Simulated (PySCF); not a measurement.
Gas-phase reaction: 2 N + trisilylamine + 3 NH₃ ⇌ 3 SiH₂(NH₂)₂

Computed with PySCF and rigid-rotor harmonic-oscillator thermochemistry at 1 bar. † marks an energy on the PBE0/def2-TZVP geometry and frequencies; other levels use their own. MP2 freezes the core. 6-31G* has spherical d functions here. Open shells (unrestricted): N (multiplicity 4); the rest are closed-shell singlets. No R ln 2 is added for the mirror-image form of SiH₂(NH₂)₂. SiH₂(NH₂)₂: computed as isolated molecules; such fragments, hydroxides, amides, oligomers or adducts are transient or little studied in the gas. MP2 isn't extrapolated to the basis-set limit; its ΔH°(298 K) is -1060.6 kJ in def2-SVP and -1177.9 kJ in def2-TZVPP. The harmonic model lacks anharmonicity and excited electronic states, which grow with temperature; levels with a mode under 35 cm⁻¹ are left out. Internal rotation in trisilylamine, SiH₂(NH₂)₂ is treated as a harmonic vibration of one conformer, which makes the entropy rough.

```tsv
level	ΔE electronic, kJ	ΔH°(298 K), kJ	ΔS°(298 K), J/K	ΔG°(600 K), kJ
HF/6-31G*	-627	-584	-379	-357
HF/def2-TZVP†	-699	-657	-381	-428
MP2/def2-SVP†	-1103	-1061	-381	-832
PBE/def2-TZVP†	-1291	-1248	-381	-1020
PBE0/def2-SVP†	-1219	-1177	-381	-948
r2SCAN/def2-TZVP†	-1215	-1173	-381	-944
```
ΔH° is lowest at PBE/def2-TZVP† and highest at HF/6-31G*. No reference value is set beside these.
